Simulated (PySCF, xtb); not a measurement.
C₂HF₄, SMILES F[C](F)C(F)F (connectivity only; charge and spin as stated), charge +1, multiplicity 1. The values are those of a single conformer.

Harmonic wavenumbers (cm⁻¹) from GFN2-xTB in xtb at its own minimum, in rising order: 85, 165, 275, 391, 472, 512, 653, 762, 1040, 1102, 1103, 1157, 1367, 1465, 2425.

Problem. What does PBE-D3(BJ)/def2-SVP run with PySCF give at its own minimum? (Estimate from the structure and the level; the computed values follow.)

Solution. 34, 194, 240, 399, 472, 563, 735, 833, 1146, 1195, 1277, 1312, 1447, 1576, 2848. Paired by order, the mean absolute difference is 98 cm⁻¹ and the zero-point energies are 18.5 and 20.4 kcal/mol.
